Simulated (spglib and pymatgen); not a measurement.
ErCoC$_{2}$ structure problem

Consider the following.

```
ErCoC2
1.0
    3.49417     0.00000     0.00000
    0.00000     2.23005     2.96948
    0.00000    -2.23005     2.96948
Er Co C
1 1 2
Direct
  0.00000   0.99127   0.99127
  0.50000   0.60756   0.60756
  0.50000   0.45270   0.14416
  0.50000   0.14416   0.45270
```

### Question
Reduce this cell to its standard setting and name the space group.

### Answer
Orthorhombic, point group mm2, Pearson symbol oS8; the primitive cell holds 4 atoms. Sites, in one of the equivalent choices of origin:

Space group Amm2 (No. 38); a = 3.4942 Å, b = 4.4601 Å, c = 5.9390 Å, α = 90.00°, β = 90.00°, γ = 90.00°

```
atom  site  symmetry       x       y       z
----  ----  --------  ------  ------  ------
Er      2a       mm2  0.0000  0.0000  0.9913
Co      2b       mm2  0.5000  0.5000  0.1076
C       4e       m..  0.5000  0.1543  0.2984
```

Coordinates from mp-13501 of the Materials Project (computed, not measured). Worked out with spglib and pymatgen to 0.01 Å.
